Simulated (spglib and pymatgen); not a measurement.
Total pair distribution g(r) of the ideal crystal, all pairs weighted alike, broadened by a Gaussian of σ = 0.08 Å:

(r (Å), g(r)): (1.8, 0.00); (1.9, 0.01); (2.0, 0.21); (2.1, 1.53); (2.2, 4.03); (2.3, 3.89); (2.4, 0.99); (2.5, 0.06); (2.6, 0.00); (2.7, 0.00); (2.8, 0.00); (2.9, 0.05); (3.0, 0.51); (3.1, 1.11); (3.2, 1.39); (3.3, 2.72); (3.4, 1.81); (3.5, 0.94); (3.6, 0.58); (3.7, 0.22); (3.8, 1.32); (3.9, 3.08); (4.0, 2.16); (4.1, 1.54); (4.2, 0.67); (4.3, 0.08); (4.4, 0.10); (4.5, 0.43); (4.6, 0.38); (4.7, 0.14); (4.8, 0.37); (4.9, 0.59); (5.0, 0.88); (5.1, 1.08); (5.2, 1.78); (5.3, 1.97); (5.4, 1.26); (5.5, 0.46); (5.6, 0.95); (5.7, 1.96); (5.8, 1.96); (5.9, 1.19); (6.0, 1.09)

### Question
Which structure gives this pair distribution?
(A) NiO, Fm-3m (No. 225), a = b = c = 4.1863 Å, α = β = γ = 90.00°
(B) CdS, F-43m (No. 216), a = b = c = 5.8859 Å, α = β = γ = 90.00°
(C) Si2Ni, Fm-3m (No. 225), a = b = c = 5.3863 Å, α = β = γ = 90.00°
(D) Ni3S4, Fd-3m, origin choice 1 (No. 227), a = b = c = 9.3873 Å, α = β = γ = 90.00°

### Answer
D, Ni3S4, Fd-3m, origin choice 1 (No. 227), a = b = c = 9.3873 Å, α = β = γ = 90.00°

Other candidates: CdS, DFT-relaxed, Materials Project mp-2469; NiO, DFT-relaxed, Materials Project mp-19009; Si2Ni, DFT-relaxed, Materials Project mp-2291.

Coordinates from mp-1050 of the Materials Project (computed, not measured). Worked out with spglib and pymatgen to 0.01 Å.
